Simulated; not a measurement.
The structure below was handed to an optimiser as a first guess. [silole]+ (intended: bonds 3 C–C, 4 C–H, 2 C–Si, 2 H–Si), positions of C2 and Si3 exchanged.

```xyz
11

C     -1.0271     0.7864    -0.3636
C      1.3907    -0.0987     0.2661
Si     0.2123     1.2785    -0.2624
C     -0.0753    -1.2882     0.2886
C     -1.1857    -0.6293    -0.0597
H     -1.8928     1.3682    -0.6512
H      0.4427     2.3119    -0.4642
H      1.9868     0.1174     1.5842
H      2.3939    -0.4284    -0.7460
H     -0.0783    -2.3378     0.5339
H     -2.1672    -1.0800    -0.1256
```
Charge +1, spin multiplicity 2.

Q: Does this structure survive relaxation with PBE0/def2-TZVP, unrestricted, and what comes out?

A: After 10 energy evaluations the energy has fallen by 279.6 kcal/mol and it rearranges. Against the start: Newly counted as bonds: C2–C4 (1.89 → 1.49 Å), C2–H8 (1.46 → 1.10 Å), C2–H9 (1.46 → 1.10 Å). The end point (Cs): minimum.

Final geometry:
```xyz
11

C     -1.2490     0.7376    -0.3909
C      1.2398    -0.1975     0.2629
Si     0.4062     1.3717    -0.2504
C      0.0787    -1.1328     0.2790
C     -1.1700    -0.6199    -0.0592
H     -2.1792     1.2169    -0.6656
H      0.9510     2.7210    -0.4714
H      1.7307    -0.1358     1.2429
H      2.0235    -0.5282    -0.4312
H      0.2161    -2.1748     0.5469
H     -2.0478    -1.2583    -0.0629
```

The intended structure (bonds 3 C–C, 4 C–H, 2 C–Si, 2 H–Si) lies 14.9 kcal/mol higher at this level. At the end point <S²> = 0.77. Bonds are judged by distance (1.2 times the sum of covalent radii, 1.32 for bridging hydrogen, 1.5 where pieces are held stiffly; atoms across a flat four-ring of two O, N, S or halogen bridges, and doubly bridged s-block atoms, are not joined).
